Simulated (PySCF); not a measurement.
Gas-phase reaction: CH₂CHF + CH₃CHF₂ ⇌ 3 CHF + CH₄

Method: PySCF energies plus ideal-gas RRHO corrections (1 bar). † marks an energy on the PBE0/def2-TZVP geometry and frequencies; other levels use their own. MP2 freezes the core. 6-31G* has spherical d functions here. All species are closed-shell singlets. B3LYP is the form with VWN-RPA correlation. CHF: computed as isolated molecules; such fragments, hydroxides, amides, oligomers or adducts are transient or little studied in the gas. MP2 isn't extrapolated to the basis-set limit.

```
level               ΔH°(298 K), kJ
------------------  --------------
B3LYP/def2-TZVP†               999
HF/6-31G*                      ___
MP2/def2-TZVPP†                ___
PBE/def2-TZVP†                 ___
LDA/def2-TZVP†                1188
ωB97X-V/def2-TZVP†            1019
```

Task: Fill in the missing entries.

Result: 
- HF/6-31G*, ΔH°(298 K), kJ: 920
- MP2/def2-TZVPP†, ΔH°(298 K), kJ: 1070
- PBE/def2-TZVP†, ΔH°(298 K), kJ: 1046
